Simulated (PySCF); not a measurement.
Gas-phase reaction: 3 S2 + 2 H2O = 4 SH + 2 SO

Computed with PySCF and rigid-rotor harmonic-oscillator thermochemistry at 1 bar. The comparison is the NASA 1993 polynomial table, which mixes measured and estimated data. † marks an energy on the PBE0/def2-TZVP geometry and frequencies; other levels use their own. CCSD(T) freezes the core. 6-31G* has spherical d functions here. Open shells (unrestricted): S2 (multiplicity 3), SH (multiplicity 2, electronic degeneracy 4), SO (multiplicity 3); the rest are closed-shell singlets. Spin-orbit splitting is ignored; it lowers the true energy and changes the entropy of SH. B3LYP is the form with VWN-RPA correlation. CCSD(T) isn't extrapolated to the basis-set limit; its ΔH°(298 K) is 600.2 kJ in def2-SVP and 643.9 kJ in def2-TZVPP. The harmonic model lacks anharmonicity and excited electronic states, which grow with temperature; levels with a mode under 35 cm⁻¹ are left out. The table's entry may be an old estimate for S2, SH, SO (not checked at source).

log10 K (1 bar standard state):

```tsv
T (K)	table	B3LYP/6-31G*	B3LYP/def2-TZVP†	CCSD(T)/def2-SVP†
600	-49.2	-42.2	-46.1	-43.1
800	-34.6	-29.3	-32.2	-29.9
1400	-15.7	-12.6	-14.2	-13.0
1600	-12.5	-9.8	-11.2	-10.1
2500	-4.5	-2.7	-3.7	-2.9
```
Ten kJ in ΔG° is worth 0.87 decades in K at 600 K and 0.21 at 2500 K.
